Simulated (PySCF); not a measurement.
Ga(F)2(Me)(OH2) (CH₅F₂GaO), SMILES O.[CH3][Ga]([F])[F] (of its parts, which are bonded in the computed structure), neutral, multiplicity 1.

Coordinates come from a B3LYP-D3(BJ)/def2-SVP optimisation. The structure was generated by enumeration; whether it is a known compound was not checked.

These are C-PCM-B3LYP/def2-SVP in PySCF values and carry that method's errors.

The values are the electrostatic part of the solvation free energy, E(continuum) − E(gas) at the gas-phase geometry, in a cavity of scaled van der Waals radii (PySCF's table); cavitation and dispersion terms are not included. A continuum can't describe solvent molecules that bind to the metal. In vacuum the orbital gap is 8.36 eV. The dipole moment in vacuum is 2.71 D.

Computed values in water (ε = 78.36), dimethylsulfoxide (ε = 46.83), ethylethanoate (ε = 5.99):
```tsv
solvent	ε	ΔG(elec) (kcal/mol)	dipole (D)	gap (eV)
water	78.36	-11.4	3.13	8.53
dimethylsulfoxide	46.83	-11.3	3.12	8.53
ethylethanoate	5.99	-9.5	3.05	8.52
```
